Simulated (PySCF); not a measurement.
Gas-phase reaction: HOCl = HCl + O

Computed with PySCF and rigid-rotor harmonic-oscillator thermochemistry at 1 bar. Table values come from the NASA 1993 polynomials. † marks an energy on the PBE0/def2-TZVP geometry and frequencies; other levels use their own. MP2 and CCSD(T) freeze the core. Open shells (unrestricted): O (multiplicity 3); the rest are closed-shell singlets. Spin-orbit splitting is ignored; it lowers the true energy and changes the entropy of O. MP2 isn't extrapolated to the basis-set limit. CCSD(T) isn't extrapolated to the basis-set limit. The table's entry may be an old estimate for HOCl (not checked at source).

```tsv
level	ΔH°(298 K), kJ
table	231.3
CCSD(T)/def2-SVP†	168.0
CCSD(T)/def2-TZVPP†	___
M06-2X/def2-TZVP†	___
MP2/def2-TZVPP†	___
PBE/def2-SVP	263.9
PBE0/def2-SVP†	212.3
ωB97M-V/def2-TZVP†	233.3
ωB97X-V/def2-TZVP†	___
```

Q: Fill in the missing entries.

A: 
- CCSD(T)/def2-TZVPP†, ΔH°(298 K), kJ: 209.1
- M06-2X/def2-TZVP†, ΔH°(298 K), kJ: 235.2
- MP2/def2-TZVPP†, ΔH°(298 K), kJ: 235.8
- ωB97X-V/def2-TZVP†, ΔH°(298 K), kJ: 230.9
